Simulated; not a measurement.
BN (monolayer of hexagonal BN), cut as armchair ribbon, 0.50 nm wide, H-ended edges; geometry relaxed with PBE. The relaxation kept the symmetry of its start, so a lower minimum of less symmetry isn't excluded. With PBE run with an electronic-structure code the gap on the k-mesh of the run is 4.41 eV. k-points: Γ-centred 1×1×6 mesh; occupations: Fermi-Dirac, 0.020 eV; spin polarisation not allowed. Spin-orbit coupling is left out.

What gap does HSE06 run with an electronic-structure code give on the same geometry and mesh?

5.78 eV, wider by 1.37 eV.
